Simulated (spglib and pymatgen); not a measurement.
Simulated powder pattern, Fe Kα, λ = 1.93735 Å (kinematic, ideal powder, no thermal factors, no anomalous dispersion; the 14 strongest lines at most, above 1 %, up to 2θ = 90°):

| 2θ (°) | I/Imax (%) |
|---|---|
| 16.37 | 19 |
| 28.55 | 26 |
| 34.58 | 17 |
| 42.07 | 56 |
| 44.25 | 32 |
| 45.43 | 100 |
| 50.57 | 50 |
| 54.54 | 56 |
| 59.10 | 9.6 |
| 62.89 | 20 |
| 80.10 | 12 |
| 81.45 | 14 |
| 84.62 | 39 |
| 84.79 | 25 |

Problem. Which structure gives this pattern?
(A) YZrSb, I4/mmm (No. 139), a = b = 4.2781 Å, c = 16.6465 Å, α = β = γ = 90.00°
(B) TmZrSb, I4/mmm (No. 139), a = b = 4.2487 Å, c = 16.4080 Å, α = β = γ = 90.00°
(C) Zr6Sb2Pt, P-62m (No. 189), a = b = 7.8568 Å, c = 3.7134 Å, α = β = 90.00°, γ = 120.00°
(D) ZrGeSb, P4/nmm, origin choice 1 (No. 129), a = b = 3.8216 Å, c = 8.7151 Å, α = β = γ = 90.00°

Solution. C, Zr6Sb2Pt, P-62m (No. 189), a = b = 7.8568 Å, c = 3.7134 Å, α = β = 90.00°, γ = 120.00°

Other candidates: TmZrSb, DFT-relaxed, Materials Project mp-567807; ZrGeSb, DFT-relaxed, Materials Project mp-9463; YZrSb, DFT-relaxed, Materials Project mp-31438.

Coordinates from mp-12972 of the Materials Project (computed, not measured). (spglib and pymatgen; tolerance 0.01 Å.)
